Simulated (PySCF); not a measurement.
A structure optimised at PBE-D3(BJ)/def2-SVP, used in a PySCF frequency run:

```xyz
7

O      2.4743    -0.6794    -0.0304
C      1.5628    -0.0549    -0.5412
Si    -0.2689    -0.4792    -0.0948
F     -1.1722    -0.5268    -1.4565
Cl    -0.9555     1.0699     1.0916
H      1.7660     0.8085    -1.2531
H     -0.3798    -1.7830     0.6224
```
Charge 0, spin multiplicity 1.

### Question
Write its SMILES and formula.

### Answer
O=C[Si@H](F)Cl, CH2ClFOSi

### Question
What are its rotational constants (standard atomic weights)?

### Answer
3.9962, 2.1868, 1.5408 GHz
